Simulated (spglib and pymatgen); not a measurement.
Space group P6₃/mmc (No. 194); a = b = 5.515 Å, c = 4.409 Å, α = β = 90.00°, γ = 120.00°

| atom | site | symmetry | x | y | z |
|---|---|---|---|---|---|
| Ir | 6h | mm2 | 0.3324 | 0.1662 | 0.2500 |
| W | 2c | -6m2 | 0.3333 | 0.6667 | 0.2500 |

Q: List all atoms of the conventional cell.

A: 8 atoms, in fractional coordinates:

```json
[
 {"atom": "Ir", "x": "0.1662", "y": "0.3324", "z": "0.7500"},
 {"atom": "Ir", "x": "0.1662", "y": "0.8338", "z": "0.7500"},
 {"atom": "Ir", "x": "0.3324", "y": "0.1662", "z": "0.2500"},
 {"atom": "Ir", "x": "0.6676", "y": "0.8338", "z": "0.7500"},
 {"atom": "Ir", "x": "0.8338", "y": "0.1662", "z": "0.2500"},
 {"atom": "Ir", "x": "0.8338", "y": "0.6676", "z": "0.2500"},
 {"atom": "W", "x": "0.3333", "y": "0.6667", "z": "0.2500"},
 {"atom": "W", "x": "0.6667", "y": "0.3333", "z": "0.7500"}
]
```

Coordinates from mp-30745 of the Materials Project (computed, not measured). Analysis: spglib and pymatgen, 0.01 Å.
